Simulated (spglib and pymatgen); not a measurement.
**KRb(Fe₂S₃)₂ in Amm2**

```cif
data_Fe8K2Rb2S12
_chemical_formula_sum 'K2 Rb2 Fe8 S12'
_space_group_name_H-M_alt 'Amm2'
_space_group_IT_number 38
_space_group_name_Hall 'A 2 -2'
_cell_length_a 5.17763
_cell_length_b 8.97761
_cell_length_c 11.24266
_cell_angle_alpha 90.000
_cell_angle_beta 90.000
_cell_angle_gamma 90.000
loop_
_atom_site_label
_atom_site_type_symbol
_atom_site_symmetry_multiplicity
_atom_site_Wyckoff_symbol
_atom_site_fract_x
_atom_site_fract_y
_atom_site_fract_z
_atom_site_occupancy
K1 K 2 b 0.50000 0.50000 0.82953 1
Rb1 Rb 2 a 0.00000 0.00000 0.67064 1
Fe1 Fe 8 f 0.24977 0.35820 0.49964 1
S1 S 4 d 0.00000 0.22384 0.39352 1
S2 S 4 e 0.50000 0.27298 0.10733 1
S3 S 2 a 0.00000 0.00000 0.10806 1
S4 S 2 b 0.50000 0.50000 0.39150 1
```

Question: Decompose the zone-centre vibrations into irreducible representations and say which are IR or Raman active.

Answer: Point group mm2, 12 atoms in the primitive cell, 36 modes. Γ = 11A1 + 5A2 + 9B1 + 11B2. Acoustic: A1 + B1 + B2. IR active: 10A1 + 8B1 + 10B2. Raman active: 10A1 + 5A2 + 8B1 + 10B2. Silent: none. (Labels as in phonopy's character tables, standard setting.)

The structure is the DFT-relaxed one (GGA, GGA+U or r2SCAN) of Materials Project entry mp-1223357. Worked out with spglib and pymatgen to 0.01 Å.
